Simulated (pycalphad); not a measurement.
**Freezing of Cu-Y alloys with rising Y**

Source of the numbers: pycalphad with the COST 507 light-alloy database (1999); pressure 1 atm. The data set is of 1999 and partly superseded. Phase fractions are per mole of atoms.

Scheil-Gulliver runs (no diffusion in the solid, steps of 4 K) beside full equilibrium.

| alloy | liquidus (K) | Scheil, half solid (K) | Scheil, 80 % solid (K) | Scheil, invariant end (K) | liquid left at that end | equilibrium solidus (K) |
|---|---|---|---|---|---|---|
| Cu-6.252Y (wt.%) | 1282 | 1163 | at the invariant end | 1153 | 0.48 | 1153 |
| Cu-9.302Y (wt.%) | 1228 | at the invariant end | at the invariant end | 1153 | 0.73 | 1153 |
| Cu-34.44Y (wt.%) | 1186 | at the invariant end | at the invariant end | 1149 | 0.66 | 1149 |
